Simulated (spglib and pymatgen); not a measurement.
**SrZn₅: a form to analyse**

```
CELL_PARAMETERS angstrom
      5.48629     0.00000     0.00000
     -2.74315     4.75127     0.00000
      0.00000     0.00000     4.19856
ATOMIC_POSITIONS crystal
  Sr 0.00000 0.00000 0.00000
  Zn 0.66667 0.33333 0.00000
  Zn 0.33333 0.66667 0.00000
  Zn 0.50000 0.00000 0.50000
  Zn 0.50000 0.50000 0.50000
  Zn 0.00000 0.50000 0.50000
```

Give it as an XYZ file.


```xyz
6
Lattice="5.4863 0.0000 0.0000 -2.7431 4.7513 0.0000 0.0000 0.0000 4.1986" Properties=species:S:1:pos:R:3 pbc="T T T"
Sr     0.0000     0.0000     0.0000
Zn     2.7431     1.5838     0.0000
Zn     0.0000     3.1675     0.0000
Zn     2.7431     0.0000     2.0993
Zn     1.3716     2.3756     2.0993
Zn    -1.3716     2.3756     2.0993
```

The structure is the DFT-relaxed one (GGA, GGA+U or r2SCAN) of Materials Project entry mp-638. Analysis: spglib and pymatgen, 0.01 Å.
